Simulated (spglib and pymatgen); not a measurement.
Film: CsBH4, F-43m (No. 216), a = b = c = 7.3320 Å, α = β = γ = 90.00°.

Substrate: Pt, Fm-3m (No. 225), a = b = c = 3.9432 Å, α = β = γ = 90.00°; face (110).

Find a small coincidence cell for low-index faces of CsBH4 on Pt (110), and its misfit.

One answer among several that fit: lattice matching after Zur and McGill, cells up to 250 Å², about 3 % in length and 1 % in angle, strain as put on the film; geometry alone, chemistry at the interface ignored.

```csv
film face,film meshes,substrate meshes,area (Å²),side 1 (Å),side 2 (Å),angle (°),strain 1 (%),strain 2 (%)
(001),8,19,208.9,11.50,18.28,83.6,-0.8,-2.2
(110),3,11,120.9,9.25,13.08,90.0,+3.0,+3.0
(111),9,20,219.9,15.77,16.02,60.5,+1.4,+3.0
(211),none,–,–,–,–,–,–,–
```

Pt: Coordinates from mp-126 of the Materials Project (computed, not measured).

Structure: Materials Project mp-1225884, relaxed with DFT. By spglib and pymatgen, symprec 0.01 Å.
